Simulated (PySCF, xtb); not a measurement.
H5NO3Zr, SMILES [NH2][Zr]([OH])([OH])[OH], multiplicity 1.

GFN2-xTB (xtb) at its own geometry gives an orbital gap of 3.42 eV and a dipole moment of 0.86 D.

Geometry: B3LYP-D3(BJ)/def2-SVP. The multiplicity is an assumed one; no other spin state was optimised. The structure was generated by enumeration; whether it is a known compound was not checked. The def2 effective core potentials stand for the cores of Zr; spin–orbit coupling is left out. The values are those of a single conformer.

What does HF/def2-TZVP in PySCF give? (The exact figures need the calculation; the answer reports its results.)

gap 12.16 eV (levels -10.32 and 1.84 eV), dipole 0.55 D.
